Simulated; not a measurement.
DFT, PBE, plane waves, the program's default PAW files: Ba3In2Br2O5, supercell, atoms displaced (from the phase in space group 139, mp-556004) (O5Br2In2Ba3), 12 atoms. Basis and mesh were picked for this test and aren't claimed converged.

```json
{
  "cell": "13.60, 13.60, 13.60 Å; 161.7, 161.7, 26°",
  "distance_to_the_nearest_atom": "2.02 to 3.31 Å",
  "task": "single point",
  "k mesh": "4×4×6",
  "hamiltonian.xc": "pbe",
  "kind_of_files": "paw",
  "scf.occupations.method": "gaussian",
  "scf.occupations.width": "0.05 eV",
  "scf.initial_density.chi_scale": "0.1",
  "output.forces": "true",
  "binding of workers (--pin)": "off",
  "k-point pools (--kpoint-pools)": "1",
  "memory maximum (--max-ram)": "8GiB",
  "accuracy": "medium (default)",
  "basis.precision": "auto (default)",
  "basis.xc_grid": "2 (default)",
  "scf.eigensolver.kind": "auto (default)",
  "scf.convergence.dr2_threshold": "2.48149e-07 (default)",
  "scf.lower_state_search": "light (default)",
  "k-points after symmetry": "52",
  "bands_at_the_start": "62",
  "electrons": "100",
  "plane waves at Γ": "4821",
  "cutoff (eV)": "420",
  "FFT grid": "30×30×96",
  "symmetry_operations": "1"
}
```

Settings of this run: scf.mixing.algorithm = anderson, scf.mixing.preconditioner = auto, scf.mixing.ndim = 1, scf.algorithm = auto; 4 threads.

```
iteration  dr2 (eV)     Hψ
---------  --------  -----
1            1.15e1  18898
2            2.72e0   8651
3           8.49e-1   4693
4           3.13e-1   4545
5           1.25e-1   3814
6           5.20e-2   3741
7           2.22e-2   3323
8           9.78e-3   3079
9           4.37e-3   2944
10          1.98e-3   2959
11          9.10e-4   2954
12          4.24e-4   2953
13          2.00e-4   2977
14          9.51e-5   3275
15          4.58e-5   2968
16          2.23e-5   3036
17          1.09e-5   3016
18          5.40e-6   3000
19          2.69e-6   3023
20          1.35e-6   3006
21          6.83e-7   3029
22          3.47e-7   3009
23          1.77e-7  18774
```

It converged after 23 SCF iterations.

Task: Which change of one setting makes this cycle converge in far fewer steps?

Result: This is not unique; one that fits is scf.mixing.ndim = not set (11 SCF iterations) or scf.mixing.ndim = 16 (11 SCF iterations) or scf.mixing.ndim = 4 (12 SCF iterations), all else kept. In that run the program took: scf.eigensolver.kind band_cg, --slots 4. The first change moves the result by: energy under 0.001 meV/atom, forces (largest component) 0.067 meV/Å. Counts are of single runs.

Keys are those of the program.
